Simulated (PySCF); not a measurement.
Gas-phase reaction: 2 InBr3 + 6 F → 2 InF3 + 3 Br2

Method: PySCF energies plus ideal-gas RRHO corrections (1 bar). † marks an energy on the PBE0/def2-TZVP geometry and frequencies. MP2 freezes the core. Open shells (unrestricted): F (multiplicity 2); the rest are closed-shell singlets. Spin-orbit splitting is ignored; it lowers the true energy and changes the entropy of F. In: scalar-relativistic def2 core potential, no spin-orbit coupling. Br: all electrons, no relativistic terms. MP2 isn't extrapolated to the basis-set limit.

r2SCAN/def2-TZVP† gives ΔH°(298 K) = -1295 kJ.

**Question.** What do MP2/def2-SVP†, ωB97X-V/def2-TZVP†, HF/def2-TZVP† give?

**Answer.** MP2/def2-SVP†: -1209 kJ; ωB97X-V/def2-TZVP†: -1300 kJ; HF/def2-TZVP†: -438 kJ. For scale, ΔH°(298 K) is -1295 kJ at this level, -1298 kJ at ωB97M-V/def2-TZVP†, and runs from -1782 to -438 kJ over the 18 levels computed.
